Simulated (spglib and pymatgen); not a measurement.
Space group Pm-3m (No. 221); a = b = c = 4.4512 Å, α = β = γ = 90.00°

```tsv
atom	site	symmetry	x	y	z
Hf	3c	4/mm.m	0.0000	0.5000	0.5000
Pb	1a	m-3m	0.0000	0.0000	0.0000
```

In a 2×2×2 supercell of the conventional cell, repeated periodically, the Pb atom at (0.0000, 0.0000, 0.0000) of the first cell is replaced by Sc; no atom relaxes.

Task: Which space group has the crystal after this change?

Result: Cubic, point group m-3m (order 48, from 48), Pearson symbol cP32. Sites in one of the equivalent settings:

Space group Pm-3m (No. 221); a = b = c = 8.902 Å, α = β = γ = 90.00°

| atom | site | symmetry | x | y | z |
|---|---|---|---|---|---|
| Hf | 12i | m.m2 | 0.0000 | 0.2500 | 0.2500 |
| Hf | 12j | m.m2 | 0.2500 | 0.2500 | 0.5000 |
| Sc | 1a | m-3m | 0.0000 | 0.0000 | 0.0000 |
| Pb | 3d | 4/mm.m | 0.0000 | 0.0000 | 0.5000 |
| Pb | 3c | 4/mm.m | 0.0000 | 0.5000 | 0.5000 |
| Pb | 1b | m-3m | 0.5000 | 0.5000 | 0.5000 |

Structure: Materials Project mp-1184703, relaxed with DFT. Worked out with spglib and pymatgen to 0.01 Å.
